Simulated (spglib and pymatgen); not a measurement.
Space group Immm (No. 71); a = 4.2241 Å, b = 9.4921 Å, c = 12.1832 Å, α = β = γ = 90.00°

```json
[
 {"atom": "Lu", "site": "2a", "symmetry": "mmm", "x": "0.0000", "y": "0.0000", "z": "0.0000"},
 {"atom": "Lu", "site": "4i", "symmetry": "mm2", "x": "0.0000", "y": "0.0000", "z": "0.3095"},
 {"atom": "Ga", "site": "8l", "symmetry": "m..", "x": "0.0000", "y": "0.2884", "z": "0.1314"},
 {"atom": "Ga", "site": "8l", "symmetry": "m..", "x": "0.0000", "y": "0.3681", "z": "0.3431"},
 {"atom": "Cu", "site": "2d", "symmetry": "mmm", "x": "0.0000", "y": "0.5000", "z": "0.0000"},
 {"atom": "Cu", "site": "4h", "symmetry": "m2m", "x": "0.0000", "y": "0.1968", "z": "0.5000"}
]
```

### Question
What layers does a cut along (001) meet, and what is the surface unit cell?

### Answer
Surface mesh 4.224 Å × 9.492 Å, angle 90.0°, area 40.10 Å². The stacking repeats (up to a lateral shift) every 6.092 Å. Layers (atoms within 0.1 Å grouped), per mesh:

```json
[
 {"layer": "1", "height (Å)": "0.00", "atoms": "Cu3 Lu", "gap to next (Å)": "1.60"},
 {"layer": "2", "height (Å)": "1.60", "atoms": "Ga2", "gap to next (Å)": "0.31"},
 {"layer": "3", "height (Å)": "1.91", "atoms": "Ga2", "gap to next (Å)": "0.41"},
 {"layer": "4", "height (Å)": "2.32", "atoms": "Lu", "gap to next (Å)": "1.45"},
 {"layer": "5", "height (Å)": "3.77", "atoms": "Lu", "gap to next (Å)": "0.41"},
 {"layer": "6", "height (Å)": "4.18", "atoms": "Ga2", "gap to next (Å)": "0.31"},
 {"layer": "7", "height (Å)": "4.49", "atoms": "Ga2", "gap to next (Å)": "1.60"}
]
```

Structure: Materials Project mp-1104253, relaxed with DFT. Worked out with spglib and pymatgen to 0.01 Å.
